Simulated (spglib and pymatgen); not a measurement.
**LiBi3(ClO2)2 in Cmcm**

Space group Cmcm (No. 63); a = 5.511 Å, b = 12.435 Å, c = 10.978 Å, α = β = γ = 90.00°

```csv
atom,site,symmetry,x,y,z
Li,4c,m2m,0.0000,0.2116,0.7500
Bi,8f,m..,0.0000,0.3428,0.0064
Bi,4c,m2m,0.0000,0.1456,0.2500
Cl,4c,m2m,0.0000,0.5136,0.2500
Cl,4a,2/m..,0.0000,0.0000,0.0000
O,16h,1,0.2462,0.2423,0.1237
```

### Question
List all atoms of the conventional cell.

### Answer
40 atoms, in fractional coordinates:

```
atom       x       y       z
----  ------  ------  ------
Li    0.0000  0.2116  0.7500
Li    0.0000  0.7884  0.2500
Li    0.5000  0.2884  0.2500
Li    0.5000  0.7116  0.7500
Bi    0.0000  0.3428  0.0064
Bi    0.0000  0.3428  0.4936
Bi    0.0000  0.6572  0.5064
Bi    0.0000  0.6572  0.9936
Bi    0.5000  0.1572  0.5064
Bi    0.5000  0.1572  0.9936
Bi    0.5000  0.8428  0.0064
Bi    0.5000  0.8428  0.4936
Bi    0.0000  0.1456  0.2500
Bi    0.0000  0.8544  0.7500
Bi    0.5000  0.3544  0.7500
Bi    0.5000  0.6456  0.2500
Cl    0.0000  0.4864  0.7500
Cl    0.0000  0.5136  0.2500
Cl    0.5000  0.0136  0.2500
Cl    0.5000  0.9864  0.7500
Cl    0.0000  0.0000  0.0000
Cl    0.0000  0.0000  0.5000
Cl    0.5000  0.5000  0.0000
Cl    0.5000  0.5000  0.5000
O     0.2462  0.2423  0.1237
O     0.2462  0.2423  0.3763
O     0.2462  0.7577  0.6237
O     0.2462  0.7577  0.8763
O     0.2538  0.2577  0.6237
O     0.2538  0.2577  0.8763
O     0.2538  0.7423  0.1237
O     0.2538  0.7423  0.3763
O     0.7462  0.2577  0.6237
O     0.7462  0.2577  0.8763
O     0.7462  0.7423  0.1237
O     0.7462  0.7423  0.3763
O     0.7538  0.2423  0.1237
O     0.7538  0.2423  0.3763
O     0.7538  0.7577  0.6237
O     0.7538  0.7577  0.8763
```

Coordinates from mp-754206 of the Materials Project (computed, not measured). (spglib and pymatgen; tolerance 0.01 Å.)
